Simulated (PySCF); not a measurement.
Gas-phase reaction: 3 CH2Cl2 + 2 C3H5 (allyl) = 6 CH2Cl + C3H4 (allene)

Computed with PySCF and rigid-rotor harmonic-oscillator thermochemistry at 1 bar. S°(298 K) at PBE0/def2-TZVP differs from the NASA 1993 table for C3H5 (allyl) (-17 J/mol/K); whether the harmonic model or the table's entry is off was not settled. † marks an energy on the PBE0/def2-TZVP geometry and frequencies; other levels use their own. MP2 freezes the core. 6-31G* has spherical d functions here. Open shells (unrestricted): C3H5 (allyl) (multiplicity 2), CH2Cl (multiplicity 2); the rest are closed-shell singlets. B3LYP is the form with VWN-RPA correlation. CH2Cl: computed as isolated molecules; such fragments, hydroxides, amides, oligomers or adducts are transient or little studied in the gas. MP2 isn't extrapolated to the basis-set limit; its ΔH°(298 K) is 812.5 kJ in def2-SVP and 817.1 kJ in def2-TZVPP. The harmonic model lacks anharmonicity and excited electronic states, which grow with temperature; levels with a mode under 35 cm⁻¹ are left out. Warning, point group unlike the PBE0 one: CH2Cl (B3LYP/6-31G*). Warning, spin contamination: C3H5 (allyl) (HF/def2-TZVP†, MP2/def2-TZVPP†).

| level | ΔE electronic, kJ | ΔH°(298 K), kJ | ΔS°(298 K), J/K | ΔG°(1200 K), kJ |
|---|---|---|---|---|
| B3LYP/6-31G* | 847 | 792 | 450 | 236 |
| B3LYP/def2-TZVP† | 809 | 755 | 396 | 264 |
| BLYP/def2-TZVP† | 788 | 734 | 396 | 243 |
| HF/def2-TZVP† | 676 | 622 | 396 | 131 |
| MP2/def2-TZVPP† | 871 | 817 | 396 | 326 |
| PBE/def2-SVP | 863 | 811 | 406 | 309 |
| PBE0/def2-QZVP† | 833 | 779 | 396 | 288 |
| PBE0/def2-TZVP | 835 | 781 | 396 | 290 |
| r2SCAN/def2-TZVP† | 802 | 749 | 396 | 258 |
ΔH° is lowest at HF/def2-TZVP† and highest at MP2/def2-TZVPP†. No reference value is set beside these.
